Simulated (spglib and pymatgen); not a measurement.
**Sr(CuGe)₂ in I4/mmm**

Space group I4/mmm (No. 139); a = b = 4.2425 Å, c = 10.2334 Å, α = β = γ = 90.00°

```
atom  site  symmetry       x       y       z
----  ----  --------  ------  ------  ------
Sr      2a     4/mmm  0.0000  0.0000  0.0000
Cu      4d      -4m2  0.0000  0.5000  0.2500
Ge      4e       4mm  0.0000  0.0000  0.3730
```

Task: Decompose the zone-centre vibrations into irreducible representations and say which are IR or Raman active.

Result: Point group 4/mmm, 5 atoms in the primitive cell, 15 modes. Γ = A1g + B1g + 2Eg + 3A2u + 3Eu. Acoustic: A2u + Eu. IR active: 2A2u + 2Eu. Raman active: A1g + B1g + 2Eg. Silent: none. (Labels as in phonopy's character tables, standard setting.)

The structure is the DFT-relaxed one (GGA, GGA+U or r2SCAN) of Materials Project entry mp-3241. Analysis: spglib and pymatgen, 0.01 Å.
